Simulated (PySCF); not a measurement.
Gas-phase reaction: 2 GeH2F2 = GeHF3 + GeH2 + HF

Method: PySCF energies plus ideal-gas RRHO corrections (1 bar). † marks an energy on the PBE0/def2-TZVP geometry and frequencies; other levels use their own. CCSD(T) freezes the core. 6-31G* has spherical d functions here. All species are closed-shell singlets. B3LYP is the form with VWN-RPA correlation. Ge: all electrons, no relativistic terms. GeH2F2, GeHF3, GeH2: computed as isolated molecules; such fragments, hydroxides, amides, oligomers or adducts are transient or little studied in the gas. CCSD(T) isn't extrapolated to the basis-set limit; its ΔH°(298 K) is 219.6 kJ in def2-SVP and 217.7 kJ in def2-TZVPP. The harmonic model lacks anharmonicity and excited electronic states, which grow with temperature; levels with a mode under 35 cm⁻¹ are left out.

ΔH° and ΔS° at 298 K: B3LYP/6-31G* 232 kJ, 135 J/K; BLYP/def2-TZVP† 200 kJ, 134 J/K; CCSD(T)/def2-SVP† 220 kJ, 134 J/K; HF/6-31G* 231 kJ, 135 J/K.

**Question.** With the heat capacities included, give log10 K (1 bar) at 500, 600, 800, 1400, 1800 K from B3LYP/6-31G*, BLYP/def2-TZVP†, CCSD(T)/def2-SVP†, HF/6-31G*.

**Answer.** 
| T (K) | B3LYP/6-31G* | BLYP/def2-TZVP† | CCSD(T)/def2-SVP† | HF/6-31G* |
|---|---|---|---|---|
| 500 | -17.2 | -13.8 | -15.9 | -17.0 |
| 600 | -13.1 | -10.3 | -12.0 | -12.9 |
| 800 | -8.0 | -6.0 | -7.2 | -7.9 |
| 1400 | -1.6 | -0.4 | -1.2 | -1.4 |
| 1800 | 0.3 | 1.2 | 0.6 | 0.4 |
